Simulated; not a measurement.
Input for the program: R-CAM-B3LYP/def2-TZVPPD on PH3 (SMILES P) with ghost functions. Files ending in .json are basis or fitting sets from the Basis Set Exchange.

Input for the program:
```yaml
crystal:
  periodic: [false, false, false]
  atoms:
    - {symbol: P, position_ang: [0.06673866, -0.76527591, 0.76708122]}
    - {symbol: H, position_ang: [1.47347285, -0.91807722, 0.68297513]}
    - {symbol: H, position_ang: [-0.14264101, -2.09257009, 1.21707153]}
    - {symbol: H, position_ang: [-0.14437647, -1.09368071, -0.59705184]}
basis:
  gaussian:
    orbitals: def2-TZVPPD.json
    ghost_atoms:
      - {symbol: C, position_ang: [-0.26160256, 1.57229910, 4.11641753]}
      - {symbol: Si, position_ang: [0.01199474, -0.23244223, 4.53972788]}
      - {symbol: H, position_ang: [-0.46795202, 1.68490936, 3.05128077]}
      - {symbol: H, position_ang: [0.62097824, 2.16688869, 4.35931683]}
      - {symbol: H, position_ang: [-1.10692358, 1.97856963, 4.67480561]}
      - {symbol: H, position_ang: [-1.18272847, -1.04448993, 4.20510217]}
      - {symbol: H, position_ang: [0.29268232, -0.39499711, 5.98816779]}
      - {symbol: H, position_ang: [1.16702225, -0.78219770, 3.78693560]}
hamiltonian:
  xc: {name: CAM-B3LYP}
scf: {lower_state_search: off}
```

**Question.** Predict the final total energy.

**Answer.** -343.1575 hartree.

**Question.** How many basis functions does it have, and what does it roughly cost on one machine?

**Answer.** 286 functions; very roughly 7 core-seconds.
